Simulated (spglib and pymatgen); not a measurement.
Space group Pnma (No. 62); a = 6.6624 Å, b = 4.3113 Å, c = 7.3933 Å, α = β = γ = 90.00°

| atom | site | symmetry | x | y | z |
|---|---|---|---|---|---|
| Sc | 4c | .m. | 0.0120 | 0.2500 | 0.2952 |
| Ni | 4c | .m. | 0.2102 | 0.7500 | 0.0807 |
| Sn | 4c | .m. | 0.1943 | 0.2500 | 0.9107 |

**Question.** Do the factor-group analysis of the Γ-point phonons.

**Answer.** Point group mmm, 12 atoms in the primitive cell, 36 modes. Γ = 6Ag + 3B1g + 6B2g + 3B3g + 3Au + 6B1u + 3B2u + 6B3u. Acoustic: B1u + B2u + B3u. IR active: 5B1u + 2B2u + 5B3u. Raman active: 6Ag + 3B1g + 6B2g + 3B3g. Silent: 3Au. (Labels as in phonopy's character tables, standard setting.)

**Question.** Can this crystal be polar, piezoelectric or chiral, and how many independent tensor components has it?

**Answer.** 
* **Point group**: mmm
* **Centre of inversion**: yes
* **Chiral (Sohncke) group**: no
* **Spontaneous polarisation**: forbidden
* **Dielectric tensor**: 3 independent; non-zero ε11, ε22, ε33
* **Piezoelectric tensor**: all zero
* **Elastic tensor**: 9 independent; non-zero C11, C12, C13, C22, C23, C33, C44, C55, C66

(Cartesian frame: a along x, b in the xy plane; Voigt indices.)

Coordinates from mp-5186 of the Materials Project (computed, not measured). Worked out with spglib and pymatgen to 0.01 Å.
